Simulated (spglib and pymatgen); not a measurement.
```
BaMnN2
1.0
    2.90166    -5.69280     0.00000
    2.90166     5.69280     0.00000
    0.00000     0.00000     7.74843
Ba Mn N
4 4 8
Direct
  0.84235   0.15765   0.55959
  0.15765   0.84235   0.44041
  0.65765   0.34235   0.05959
  0.34235   0.65765   0.94041
  0.54959   0.45041   0.63453
  0.45041   0.54959   0.36547
  0.95041   0.04959   0.13453
  0.04959   0.95041   0.86547
  0.89014   0.10986   0.91514
  0.10986   0.89014   0.08486
  0.60986   0.39014   0.41514
  0.39014   0.60986   0.58486
  0.33633   0.16367   0.75000
  0.66367   0.83633   0.25000
  0.16367   0.33633   0.25000
  0.83633   0.66367   0.75000
```

**Question.** Give the reciprocal lattice vectors (with 2π) and the volume of the Brillouin zone.

**Answer.** rows in 1/Å:
```
 1.0827  -0.5519   0.0000
 1.0827   0.5519   0.0000
 0.0000   0.0000   0.8109
```

Zone volume 0.9690 Å⁻³.

**Question.** How many irreducible k-points remain of a Γ-centred 6×6×4 mesh, with time reversal?

**Answer.** 39 of 144.

The structure is the DFT-relaxed one (GGA, GGA+U or r2SCAN) of Materials Project entry mp-1029775. By spglib and pymatgen, symprec 0.01 Å.
